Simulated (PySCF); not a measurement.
PySCF input for NiO2, SMILES [O]=[Ni]=[O], multiplicity 1, PBE-D3(BJ)/def2-TZVP. Coordinates come from a PBE-D3(BJ)/def2-TZVP optimisation. The multiplicity is an assumed one; other spin states were not compared.

```python
import numpy as np
from pyscf import gto, scf, dft, df
from pyscf.hessian import thermo

mol = gto.M(
    atom='''
    Ni    0.00000000    0.00000000    0.00000000
    O     0.00000000    0.00000000   -1.60294456
    O     0.00000000    0.00000000    1.60294456
    ''',
    basis='def2-TZVP',
    charge=0,
    spin=0,
    max_memory=1600,
    verbose=3,
)
mf = dft.RKS(mol, xc='pbe').density_fit(auxbasis='def2-universal-jkfit')
mf.disp = 'd3bj'
mf.grids.level = 3
mf.conv_tol = 1e-11
mf.max_cycle = 100
mf.kernel()

# [left out here: the lines that compute and print the analytic Hessian (its translational invariance restored by hand, since the grid's response is missing), thermochemistry and intensities]
```

Log of the run:

```
SCF not converged.
SCF energy = -1658.37728000859

WARN: DFTD3 does not support analytical Hessian, using finite difference


WARN: Mole.unit (angstrom) is changed to Bohr

Mode                                 0                   1                   2
Irrep
Freq [cm^-1]                       34.4094             34.4095            828.0007
Reduced mass [au]                  21.5228             21.5228             15.9990
Force const [Dyne/A]                0.0150              0.0150              6.4626
Char temp [K]                      49.5074             49.5076           1191.3087
Normal mode                   x     y     z       x     y     z       x     y     z
       0  Ni                 0.07 -0.03 -0.00    0.03  0.07 -0.00    0.00 -0.00 -0.00
       1   O                -0.13  0.06 -0.00   -0.06 -0.13  0.00   -0.00  0.00  0.18
       2   O                -0.13  0.06  0.00   -0.06 -0.13 -0.00   -0.00  0.00 -0.18
Mode                                 3
Irrep
Freq [cm^-1]                     1043.6393
Reduced mass [au]                  21.5228
Force const [Dyne/A]               13.8118
Char temp [K]                    1501.5646
Normal mode                   x     y     z
       0  Ni                -0.00 -0.00 -0.08
       1   O                 0.00  0.00  0.14
       2   O                 0.00  0.00  0.14
temperature 298.1500 [K]
pressure 101325.00 [Pa]
Rotational constants [GHz] inf 6.14692 6.14692
Symmetry number 2
Zero-point energy (ZPE) 0.00442 [Eh]   11606.521 [J/mol]
                           tot       elec      trans        rot        vib
Entropy [J/mol/K]       272.645      0.000    164.961     60.074     47.610
Cv [J/mol/K]             41.299      0.000     12.472      8.314     20.513
Cp [J/mol/K]             49.614      0.000     20.786      8.314     20.513
Internal energy [J/mol]                      3718.434   2478.956  16431.467
Internal energy [Eh]   -1658.36866  -1658.37728
Enthalpy [J/mol]                             6197.391   2478.956  16431.467
Enthalpy [Eh]          -1658.36772
Gibbs free energy [J/mol]                  -42985.880 -15432.024   2236.604
Gibbs free energy [Eh] -1658.39868
mode   freq/cm-1   IR/(km/mol)
   1       34.41        10.059
   2       34.41        10.059
   3      828.00         0.000
   4     1043.64        50.438
max |gradient| / (hartree/bohr): 2.2699002126356038e-05
APT charges: [ 0.6532 -0.3266 -0.3266]
```

The run did not converge; its last values are not results.
